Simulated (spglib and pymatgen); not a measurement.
The cell below is in an arbitrary setting: basis, origin, orientation and order of atoms are not standard.

```xyz
12
Lattice="-2.0253 -5.9597 -5.0784 -4.0892 -1.6955 3.6206 0.3566 5.1699 -6.2093" Properties=species:S:1:pos:R:3 pbc="T T T"
Al    -1.0554     2.2092    -4.8859
Al    -3.1008     1.3611    -3.0749
Al    -4.7091    -4.4013    -5.3324
Al    -2.2463    -3.3556    -4.3204
Al    -3.5182     1.1635    -5.8979
Al    -2.4855    -0.9693   -10.2469
Al    -1.6511    -0.5744    -4.6030
Al    -4.2918    -4.2037    -2.5094
Ca    -4.0479    -0.9029     1.5691
Ca    -4.8823    -1.2978    -4.0747
La    -3.3440    -1.9400    -7.1546
La    -2.5097    -1.5451    -1.5108
```

Question: Determine the space group and list the independent atoms.

Answer: Cubic, point group -43m, Pearson symbol cF24; the primitive cell holds 6 atoms. Sites, in one of the equivalent choices of origin:

Space group F-43m (No. 216); a = b = c = 8.088 Å, α = β = γ = 90.00°

```csv
atom,site,symmetry,x,y,z
Ca,4d,-43m,0.7500,0.7500,0.7500
La,4a,-43m,0.0000,0.0000,0.0000
Al,16e,.3m,0.3749,0.3749,0.3749
```

Structure: Materials Project mp-1227048, relaxed with DFT. (spglib and pymatgen; tolerance 0.01 Å.)
